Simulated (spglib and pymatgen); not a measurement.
```cif
data_Cd16O48Pb16
_chemical_formula_sum 'Cd16 Pb16 O48'
_space_group_name_H-M_alt 'Ibca'
_space_group_IT_number 73
_space_group_name_Hall '-I 2b 2c'
_cell_length_a 10.35626
_cell_length_b 10.43605
_cell_length_c 10.67922
_cell_angle_alpha 90.000
_cell_angle_beta 90.000
_cell_angle_gamma 90.000
loop_
_atom_site_label
_atom_site_type_symbol
_atom_site_symmetry_multiplicity
_atom_site_Wyckoff_symbol
_atom_site_fract_x
_atom_site_fract_y
_atom_site_fract_z
_atom_site_occupancy
Cd1 Cd 8 d 0.25000 0.28302 0.00000 1
Cd2 Cd 8 a 0.00000 0.00000 0.00000 1
Pb1 Pb 8 c 0.21434 0.00000 0.25000 1
Pb2 Pb 8 e 0.00000 0.25000 0.21748 1
O1 O 16 f 0.13280 0.40209 0.14897 1
O2 O 16 f 0.09348 0.13979 0.36202 1
O3 O 16 f 0.14036 0.13117 0.10499 1
```

Decompose the zone-centre vibrations into irreducible representations and say which are IR or Raman active.

Point group mmm, 40 atoms in the primitive cell, 120 modes. Γ = 12Ag + 14B1g + 14B2g + 14B3g + 15Au + 17B1u + 17B2u + 17B3u. Acoustic: B1u + B2u + B3u. IR active: 16B1u + 16B2u + 16B3u. Raman active: 12Ag + 14B1g + 14B2g + 14B3g. Silent: 15Au. (Labels as in phonopy's character tables, standard setting.)

Structure: Materials Project mp-685257, relaxed with DFT. Worked out with spglib and pymatgen to 0.01 Å.
